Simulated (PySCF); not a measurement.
Gas-phase reaction: WO3 + 3 Cl2 = WOCl4 + 2 ClO

Method: PySCF energies (xtb for GFN2) plus ideal-gas RRHO corrections (1 bar). † marks an energy on the PBE0/def2-TZVP geometry and frequencies; other levels use their own. Open shells (unrestricted): ClO (multiplicity 2, electronic degeneracy 4); the rest are closed-shell singlets. GFN2 has no spin-polarisation term. Spin-orbit splitting is ignored; it lowers the true energy and changes the entropy of ClO. B3LYP is the form with VWN-RPA correlation. W: scalar-relativistic def2 core potential, no spin-orbit coupling. The harmonic model lacks anharmonicity and excited electronic states, which grow with temperature; levels with a mode under 35 cm⁻¹ are left out. Soft modes under 120 cm⁻¹ make the harmonic entropy rough for WOCl4.

ΔH° and ΔS° at 298 K: B3LYP/def2-TZVP† -97 kJ, -115 J/K; BLYP/def2-TZVP† -72 kJ, -115 J/K; GFN2-xTB -164 kJ, -118 J/K; M06-2X/def2-TZVP† -98 kJ, -115 J/K.

### Question
With the heat capacities included, give log10 K (1 bar) at 500, 800, 1000, 1200, 2000 K from B3LYP/def2-TZVP†, BLYP/def2-TZVP†, GFN2-xTB, M06-2X/def2-TZVP†.

### Answer
```
T (K)  B3LYP/def2-TZVP†  BLYP/def2-TZVP†  GFN2-xTB  M06-2X/def2-TZVP†
-----  ----------------  ---------------  --------  -----------------
500                 4.2              1.6      11.0                4.3
800                 0.6             -1.0       4.7                0.7
1000               -0.5             -1.8       2.7               -0.5
1200               -1.3             -2.4       1.3               -1.2
2000               -2.6             -3.3      -1.3               -2.6
```
